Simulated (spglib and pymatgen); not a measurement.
**BaP₂ structure problem**

```yaml
crystal:
  lattice:
    - [6.44328, 0.00000, 0.00000]
    - [0.00000, 12.30666, 0.00000]
    - [-4.63398, 0.00000, 6.22994]
  atoms:
    - { symbol: Ba, position: [0.77237, 0.16026, 0.66711] }
    - { symbol: Ba, position: [0.22763, 0.83974, 0.33289] }
    - { symbol: Ba, position: [0.22763, 0.66026, 0.83289] }
    - { symbol: Ba, position: [0.77237, 0.33974, 0.16711] }
    - { symbol: Ba, position: [0.50000, 0.50000, 0.50000] }
    - { symbol: Ba, position: [0.50000, 0.00000, 0.00000] }
    - { symbol: P, position: [0.06829, 0.39028, 0.69976] }
    - { symbol: P, position: [0.93171, 0.60972, 0.30024] }
    - { symbol: P, position: [0.93171, 0.89028, 0.80024] }
    - { symbol: P, position: [0.06829, 0.10972, 0.19976] }
    - { symbol: P, position: [0.18327, 0.12958, 0.53395] }
    - { symbol: P, position: [0.81673, 0.87042, 0.46605] }
    - { symbol: P, position: [0.81673, 0.62958, 0.96605] }
    - { symbol: P, position: [0.18327, 0.37042, 0.03395] }
    - { symbol: P, position: [0.32002, 0.29660, 0.65160] }
    - { symbol: P, position: [0.67998, 0.70340, 0.34840] }
    - { symbol: P, position: [0.67998, 0.79660, 0.84840] }
    - { symbol: P, position: [0.32002, 0.20340, 0.15160] }
```

### Question
Give the reciprocal lattice vectors (with 2π) and the volume of the Brillouin zone.

### Answer
rows in 1/Å:
```
0.9752  0.0000  0.7253
0.0000  0.5106  0.0000
0.0000  0.0000  1.0085
```

Zone volume 0.5021 Å⁻³.

### Question
How many irreducible k-points remain of a Γ-centred 5×2×4 mesh, with time reversal?

### Answer
22 of 40.

Coordinates from mp-1105095 of the Materials Project (computed, not measured). Worked out with spglib and pymatgen to 0.01 Å.
